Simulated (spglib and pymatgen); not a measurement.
Nd5Sb3 structure problem

A powder of Nd5Sb3 is hexagonal.

Simulated powder pattern, Cu Kα, λ = 1.54184 Å (kinematic, ideal powder, no thermal factors, no anomalous dispersion; the 18 strongest lines at most, above 1 %, up to 2θ = 90°):

```tsv
2θ (°)	I/Imax (%)
27.29	18
29.20	31
29.48	18
32.32	100
33.21	62
33.46	90
42.59	12
47.87	24
51.15	16
51.50	27
51.77	7.6
53.25	14
56.31	11
60.54	8.4
64.22	14
65.83	10.0
66.96	16
79.79	7.3
```

Q: Assign Miller indices and find the cell.

A: Centring P, a = b = 9.344 Å, c = 6.536 Å, α = β = 90.00°, γ = 120.00°. Lines: 27.29° (0002), 29.20° (2 1 -3 0), 29.48° (1 0 -1 2), 32.32° (2 1 -3 1), 33.21° (3 0 -3 0), 33.46° (1 1 -2 2), 42.59° (3 1 -4 1), 47.87° (2 2 -4 2), 51.15° (3 2 -5 1), 51.50° (2 1 -3 3), 51.77° (4 1 -5 0), 53.25° (4 0 -4 2), 56.31° (0004), 60.54° (4 2 -6 0), 64.22° (5 0 -5 2), 65.83° (5 1 -6 1), 66.96° (3 0 -3 4), 79.79° (2 1 -3 5). The structure behind the pattern has space group P6₃/mcm (No. 193); the lines alone need not fix it.

Coordinates from mp-1188779 of the Materials Project (computed, not measured). Worked out with spglib and pymatgen to 0.01 Å.
